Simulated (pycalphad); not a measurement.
Source of the numbers: pycalphad with the COST 507 light-alloy database (1999); pressure 1 atm. The data set is of 1999 and partly superseded. Phase fractions are per mole of atoms.

**Question.** Give the equilibrium state of Al-2.378Cu-0.1222Li (wt.%) at 607 °C.

**Answer.** fcc, fraction 0.983, with 2.1 Cu, 0.12 Li wt.%; liquid, fraction 0.017, with 18.7 Cu, 0.17 Li wt.%.

**Question.** Give the equilibrium state of Al-2.378Cu-0.1222Li (wt.%) at 347 °C.

**Answer.** fcc, fraction 0.980, with 0.86 Cu, 0.13 Li wt.%; ALCU_THETA, fraction 0.020, with 53.7 Cu, no Li wt.%.

Database names, with the compositions (at.%) that they take in these runs: ALCU_THETA: Al 67 Cu 33. An entry "none" or "no" means that the model of the phase leaves that element out.
